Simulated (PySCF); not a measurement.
Gas-phase reaction: 2 SiH₄ + F₂ → 2 SiH₂F + 2 H₂

Energies from PySCF (xtb for GFN2), thermal terms from the rigid-rotor harmonic-oscillator model, ideal gas at 1 bar. † marks an energy on the PBE0/def2-TZVP geometry and frequencies; other levels use their own. CCSD(T) freezes the core. Open shells (unrestricted): SiH₂F (multiplicity 2); the rest are closed-shell singlets. GFN2 has no spin-polarisation term. B3LYP is the form with VWN-RPA correlation. SiH₂F: computed as isolated molecules; such fragments, hydroxides, amides, oligomers or adducts are transient or little studied in the gas. CCSD(T) isn't extrapolated to the basis-set limit; its ΔH°(298 K) is -353.2 kJ in def2-SVP and -410.1 kJ in def2-TZVPP. The harmonic model lacks anharmonicity and excited electronic states, which grow with temperature; levels with a mode under 35 cm⁻¹ are left out.

ΔH° and ΔS° at 298 K: B3LYP/def2-TZVP† -420 kJ, 149 J/K; BLYP/def2-TZVP† -409 kJ, 149 J/K; CCSD(T)/def2-TZVPP† -410 kJ, 149 J/K; GFN2-xTB -216 kJ, 152 J/K; M06-2X/def2-TZVP† -460 kJ, 149 J/K.

**Question.** With the heat capacities included, give log10 K (1 bar) at 500, 800, 1000, 1800, 2000 K from B3LYP/def2-TZVP†, BLYP/def2-TZVP†, CCSD(T)/def2-TZVPP†, GFN2-xTB, M06-2X/def2-TZVP†.

**Answer.** 
```
T (K)  B3LYP/def2-TZVP†  BLYP/def2-TZVP†  CCSD(T)/def2-TZVPP†  GFN2-xTB  M06-2X/def2-TZVP†
-----  ----------------  ---------------  -------------------  --------  -----------------
500                51.9             50.7                 50.8      30.7               56.0
800                35.7             34.9                 35.0      22.4               38.2
1000               30.3             29.7                 29.7      19.7               32.3
1800               20.6             20.3                 20.3      14.8               21.8
2000               19.4             19.1                 19.2      14.1               20.5
```
